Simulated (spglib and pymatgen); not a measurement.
SmZn5 in P6/mmm

Space group P6/mmm (No. 191); a = b = 5.290 Å, c = 4.197 Å, α = β = 90.00°, γ = 120.00°

```tsv
atom	site	symmetry	x	y	z
Sm	1a	6/mmm	0.0000	0.0000	0.0000
Zn	3g	mmm	0.5000	0.5000	0.5000
Zn	2c	-6m2	0.3333	0.6667	0.0000
```

The cell is strained by +2 % along [111]; perpendicular directions and fractional coordinates are kept.

Task: What space group results, and how do the sites split?

Result: Monoclinic, point group 2/m (order 4, from 24), Pearson symbol mS12. Sites in one of the equivalent settings:

Space group C2/m (No. 12); a = 5.3554 Å, b = 9.1630 Å, c = 4.2292 Å, α = 90.00°, β = 91.10°, γ = 90.00°

```json
[
 {"atom": "Sm", "site": "2a", "symmetry": "2/m", "x": "0.0000", "y": "0.0000", "z": "0.0000"},
 {"atom": "Zn", "site": "4f", "symmetry": "-1", "x": "0.2500", "y": "0.2500", "z": "0.5000"},
 {"atom": "Zn", "site": "2d", "symmetry": "2/m", "x": "0.0000", "y": "0.5000", "z": "0.5000"},
 {"atom": "Zn", "site": "4g", "symmetry": "2", "x": "0.0000", "y": "0.3333", "z": "0.0000"}
]
```

Coordinates from mp-567406 of the Materials Project (computed, not measured). Analysis: spglib and pymatgen, 0.01 Å.
